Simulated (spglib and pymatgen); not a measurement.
Simulated powder pattern, Fe Kα, λ = 1.93735 Å (kinematic, ideal powder, no thermal factors, no anomalous dispersion; the 14 strongest lines at most, above 1 %, up to 2θ = 90°):

```tsv
2θ (°)	I/Imax (%)
21.34	1.6
43.47	100
48.92	8.6
53.94	2.9
58.67	6.1
63.16	26
79.79	49
83.76	1.1
```

Question: Which structure gives this pattern?
A) SrH2O2, Pnma (No. 62), a = 9.8384 Å, b = 3.9130 Å, c = 6.0106 Å, α = β = γ = 90.00°
B) SrMn7O12, Im-3 (No. 204), a = b = c = 7.3987 Å, α = β = γ = 90.00°
C) SrMnO3, C222₁ (No. 20), a = 5.5513 Å, b = 9.5729 Å, c = 9.2891 Å, α = β = γ = 90.00°
D) Sr2Bi2O5, P2₁/m (No. 11), a = 7.4060 Å, b = 6.2075 Å, c = 7.6769 Å, α = γ = 90.00°, β = 104.59°

Answer: B, SrMn7O12, Im-3 (No. 204), a = b = c = 7.3987 Å, α = β = γ = 90.00°

Other candidates: SrMnO3, DFT-relaxed, Materials Project mp-559975; Sr2Bi2O5, DFT-relaxed, Materials Project mp-760510; SrH2O2, DFT-relaxed, Materials Project mp-27425.

The structure is the DFT-relaxed one (GGA, GGA+U or r2SCAN) of Materials Project entry mp-1105343. (spglib and pymatgen; tolerance 0.01 Å.)
